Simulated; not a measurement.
HBN, charge +1, singlet, geometry from GFN2-xTB (a state made from the parent by changing its charge). Base run: CCSD(T)/6-311G** run with an electronic-structure code.

The input:
Input for the program:
```yaml
crystal:
  periodic: [false, false, false]
  atoms:
    - {symbol: B, position_ang: [-0.00000000, -0.00000000, -0.83000419]}
    - {symbol: N, position_ang: [0.00000000, 0.00000000, 0.39090477]}
    - {symbol: H, position_ang: [0.00000000, 0.00000000, 1.41368758]}
basis:
  gaussian:
    orbitals: 6-311G__.json
total_charge: 1
magnetization: {spin_polarized: false}
correlation: {method: ccsd_t}
```
The basis file holds 6-311G** in the JSON format of the Basis Set Exchange.

Variants of this job, named by their change:

```csv
change,ΔE vs base (mEh),MP2 correlation (Eh),CC correlation without the perturbative part (Eh),basis functions
base,0.000,-0.24361,-0.24919,42
accuracy = high,-0.001,-0.24361,-0.24919,42
diis_vectors = 4,0.000,-0.24361,-0.24919,42
electrons = outside_noble_gas,0.000,-0.24361,-0.24919,42
method = mp2,…,-0.24361,-,42
method = ccsd,12.053,-0.24361,-0.24919,42
method = bccd,…,-0.24361,-0.24794,42
electrons = all,…,…,…,42
lower_state_search = off,0.000,-0.24361,-0.24919,42
method = bccd_t,0.087,-0.24361,-0.24794,42
```

Problem. What belongs in the gaps?

Solution. 
- method = mp2, ΔE vs base (mEh): 17.632
- method = bccd, ΔE vs base (mEh): 13.304
- electrons = all, ΔE vs base (mEh): -37.936
- electrons = all, MP2 correlation (Eh): -0.27970
- electrons = all, CC correlation without the perturbative part (Eh): -0.28682
